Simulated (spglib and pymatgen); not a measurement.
Space group I-42d (No. 122); a = b = 8.687 Å, c = 8.669 Å, α = β = γ = 90.00°

```json
[
 {"atom": "Pr", "site": "8d", "symmetry": ".2.", "x": "0.2500", "y": "0.1278", "z": "0.3750"},
 {"atom": "Eu", "site": "4a", "symmetry": "-4..", "x": "0.0000", "y": "0.0000", "z": "0.0000"},
 {"atom": "S", "site": "16e", "symmetry": "1", "x": "0.3251", "y": "0.0750", "z": "0.0545"}
]
```

Problem. Do the factor-group analysis of the Γ-point phonons.

Solution. Point group -42m, 14 atoms in the primitive cell, 42 modes. Γ = 4A1 + 5A2 + 5B1 + 6B2 + 11E. Acoustic: B2 + E. IR active: 5B2 + 10E. Raman active: 4A1 + 5B1 + 5B2 + 10E. Silent: 5A2. (Labels as in phonopy's character tables, standard setting.)

Structure: Materials Project mp-34309, relaxed with DFT. (spglib and pymatgen; tolerance 0.01 Å.)
